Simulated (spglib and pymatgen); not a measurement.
An unreduced description of a crystal follows.

```
CELL_PARAMETERS angstrom
      2.40431    -9.29560    -1.91758
     10.41074    -6.52648    -6.82339
      4.13125    -6.89827     2.25404
ATOMIC_POSITIONS crystal
  Cs 0.09947 0.05026 0.87365
  Cs 0.02577 0.05026 0.44735
  Mo 0.89756 0.74049 0.12746
  Mo 0.27802 0.36003 0.64320
  Mo 0.84722 0.74049 0.67780
  Mo 0.22768 0.36003 0.19354
  O  0.59625 0.90541 0.25542
  O  0.64419 0.72884 0.72081
  O  0.12330 0.72950 0.08513
  O  0.64346 0.72950 0.06497
  O  0.12389 0.72884 0.74111
  O  0.37993 0.48351 0.91209
  O  0.48178 0.37102 0.25603
  O  0.00135 0.37168 0.57989
  O  0.30655 0.19511 0.78802
  O  0.81869 0.90541 0.53298
  O  0.52899 0.19511 0.06558
  O  0.74531 0.61701 0.40891
  O  0.24643 0.61701 0.40779
  O  0.87881 0.48351 0.91321
  O  0.48105 0.37168 0.60019
  O  0.00194 0.37102 0.23587
  Y  0.56254 0.55026 0.41058
  Y  0.56270 0.55026 0.91042
```

### Question
Reduce this cell to its standard setting and name the space group.

### Answer
Monoclinic, point group 2/m, Pearson symbol mP24; the primitive cell holds 24 atoms. Sites, in one of the equivalent choices of origin:

Space group P2/c (No. 13); a = 9.790 Å, b = 5.112 Å, c = 8.351 Å, α = 90.00°, β = 92.04°, γ = 90.00°

```json
[
 {"atom": "Cs", "site": "2f", "symmetry": "2", "x": "0.5000", "y": "0.0369", "z": "0.7500"},
 {"atom": "Y", "site": "2e", "symmetry": "2", "x": "0.0000", "y": "0.0001", "z": "0.7500"},
 {"atom": "Mo", "site": "4g", "symmetry": "1", "x": "0.1902", "y": "0.5252", "z": "0.0079"},
 {"atom": "O", "site": "4g", "symmetry": "1", "x": "0.3551", "y": "0.3888", "z": "0.0163"},
 {"atom": "O", "site": "4g", "symmetry": "1", "x": "0.1786", "y": "0.7398", "z": "0.1795"},
 {"atom": "O", "site": "4g", "symmetry": "1", "x": "0.1792", "y": "0.2601", "z": "0.3355"},
 {"atom": "O", "site": "4g", "symmetry": "1", "x": "0.0667", "y": "0.2494", "z": "0.0021"}
]
```

Structure: Materials Project mp-1191022, relaxed with DFT. (spglib and pymatgen; tolerance 0.01 Å.)
